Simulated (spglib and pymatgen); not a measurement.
Given:

```
CELL_PARAMETERS angstrom
     -4.26216     4.26216     3.74457
      4.26216    -4.26216     3.74457
      4.26216     4.26216    -3.74457
ATOMIC_POSITIONS crystal
  Zn 0.50675 0.72387 0.50000
  Zn 0.72387 0.22387 0.21712
  Zn 0.22387 0.00675 0.50000
  Zn 0.00675 0.50675 0.78288
  Tl 0.24748 0.24748 0.00000
  Tl 0.74748 0.74748 0.00000
  Sb 0.85599 0.66305 0.50000
  Sb 0.66305 0.16305 0.80706
  Sb 0.16305 0.35599 0.50000
  Sb 0.35599 0.85599 0.19294
```

Task: Reduce this cell to its standard setting and name the space group.

Result: Tetragonal, point group 4mm, Pearson symbol tI20; the primitive cell holds 10 atoms. Sites, in one of the equivalent choices of origin:

Space group I4cm (No. 108); a = b = 8.5243 Å, c = 7.4891 Å, α = β = γ = 90.00°

| atom | site | symmetry | x | y | z |
|---|---|---|---|---|---|
| Zn | 8c | ..m | 0.3586 | 0.1414 | 0.3653 |
| Tl | 4a | 4.. | 0.0000 | 0.0000 | 0.2475 |
| Sb | 8c | ..m | 0.3465 | 0.1535 | 0.0095 |

Coordinates from mp-29740 of the Materials Project (computed, not measured). Analysis: spglib and pymatgen, 0.01 Å.
